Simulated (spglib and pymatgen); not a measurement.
**RuRh4: a form to analyse**

```yaml
crystal:
  lattice:
    - [1.36127, 0.78593, 11.04752]
    - [-1.36127, 0.78593, 11.04752]
    - [0.00000, -1.57186, 11.04752]
  atoms:
    - { symbol: Ru, position: [0.00000, 0.00000, 0.00000] }
    - { symbol: Rh, position: [0.39893, 0.39893, 0.39893] }
    - { symbol: Rh, position: [0.60107, 0.60107, 0.60107] }
    - { symbol: Rh, position: [0.80019, 0.80019, 0.80019] }
    - { symbol: Rh, position: [0.19981, 0.19981, 0.19981] }
```

### Question
Give it as an XYZ file.

### Answer

```xyz
5
Lattice="1.3613 0.7859 11.0475 -1.3613 0.7859 11.0475 0.0000 -1.5719 11.0475" Properties=species:S:1:pos:R:3 pbc="T T T"
Ru     1.3613     0.7859    11.0475
Rh     0.0000     0.0000    13.2217
Rh     0.0000     0.0000    19.9209
Rh     0.0000     0.0000    26.5202
Rh     0.0000     0.0000     6.6223
```

Structure: Materials Project mp-1219522, relaxed with DFT. Worked out with spglib and pymatgen to 0.01 Å.
